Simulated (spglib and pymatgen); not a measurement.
**SmNiAs: a form to analyse**

This cell was written in a non-standard basis with a shifted origin.

```yaml
crystal:
  lattice:
    - [4.25671, -3.49154, -5.93325]
    - [-2.96487, -2.72046, -0.52619]
    - [-0.63633, -1.62458, -3.66389]
  atoms:
    - { symbol: As, position: [0.44941, 0.96175, 0.61096] }
    - { symbol: Ni, position: [0.44941, 0.62841, 0.27762] }
    - { symbol: Sm, position: [0.94941, 0.79508, 0.94429] }
```

Problem. Determine the space group and list the independent atoms.

Solution. Hexagonal, point group -6m2, Pearson symbol hP3; the primitive cell holds 3 atoms. Sites, in one of the equivalent choices of origin:

Space group P-6m2 (No. 187); a = 4.058 Å, b = 4.058 Å, c = 4.014 Å, α = 90.00°, β = 90.00°, γ = 120.00°

| atom | site | symmetry | x | y | z |
|---|---|---|---|---|---|
| Sm | 1a | -6m2 | 0.0000 | 0.0000 | 0.0000 |
| Ni | 1d | -6m2 | 0.3333 | 0.6667 | 0.5000 |
| As | 1f | -6m2 | 0.6667 | 0.3333 | 0.5000 |

Structure: Materials Project mp-16734, relaxed with DFT. By spglib and pymatgen, symprec 0.01 Å.
